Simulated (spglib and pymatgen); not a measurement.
**Er₆Mn₂₃ structure problem**

A powder of Er$_{6}$Mn$_{23}$ is cubic.

Simulated powder pattern, Cu Kα, λ = 1.54184 Å (kinematic, ideal powder, no thermal factors, no anomalous dispersion; the 18 strongest lines at most, above 1 %, up to 2θ = 90°):

```tsv
2θ (°)	I/Imax (%)
25.82	31
29.90	22
32.66	32
36.84	35
39.17	100
42.80	89
45.54	19
54.86	20
55.44	7.2
59.40	13
63.74	23
66.37	28
67.92	15
71.98	6.4
72.48	8.8
78.40	8.2
79.85	16
83.71	18
```

Question: What lattice and cell parameters give these lines?

Answer: With 1/d² = (h² + k² + l²)/a², the values of sin²θ stand in the ratios 12 : 16 : 19 : 24 : 27 : 32 : 36 : 51 : 52 : 59 : 67 : 72 : 75 : 83 : 84 : 96 : 99 : 107. Centring F, a = b = c = 11.952 Å, α = β = γ = 90.00°. Lines: 25.82° (222), 29.90° (400), 32.66° (331), 36.84° (422), 39.17° (511)+(333), 42.80° (440), 45.54° (600)+(442), 54.86° (551)+(711), 55.44° (640), 59.40° (731)+(553), 63.74° (733), 66.37° (822)+(660), 67.92° (555)+(751), 71.98° (753)+(911), 72.48° (842), 78.40° (844), 79.85° (933)+(771), 83.71° (951)+(773). The structure behind the pattern has space group Fm-3m (No. 225); the lines alone need not fix it.

Coordinates from mp-1193393 of the Materials Project (computed, not measured). Worked out with spglib and pymatgen to 0.01 Å.
